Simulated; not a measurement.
```cif
data_Fe4Si2
_chemical_formula_sum 'Si2 Fe4'
_space_group_name_H-M_alt 'P63/mmc'
_space_group_IT_number 194
_space_group_name_Hall '-P 6c 2c'
_cell_length_a 3.99879
_cell_length_b 3.99879
_cell_length_c 4.87697
_cell_angle_alpha 90.000
_cell_angle_beta 90.000
_cell_angle_gamma 120.000
loop_
_atom_site_label
_atom_site_type_symbol
_atom_site_symmetry_multiplicity
_atom_site_Wyckoff_symbol
_atom_site_fract_x
_atom_site_fract_y
_atom_site_fract_z
_atom_site_occupancy
Si1 Si 2 c 0.33333 0.66667 0.25000 1
Fe1 Fe 2 a 0.00000 0.00000 0.00000 1
Fe2 Fe 2 d 0.66667 0.33333 0.25000 1
```

Question: Do the factor-group analysis of the Γ-point phonons.

Answer: Point group 6/mmm, 6 atoms in the primitive cell, 18 modes. Γ = 2B1g + 2E2g + 3A2u + B2u + 3E1u + E2u. Acoustic: A2u + E1u. IR active: 2A2u + 2E1u. Raman active: 2E2g. Silent: 2B1g + B2u + E2u. (Labels as in phonopy's character tables, standard setting.)

The structure was relaxed: PBE, magnetic, in a state not proven the lowest, no dispersion term. These elements were put into this structure type; it need not be a real phase. Worked out with spglib and pymatgen to 0.01 Å.
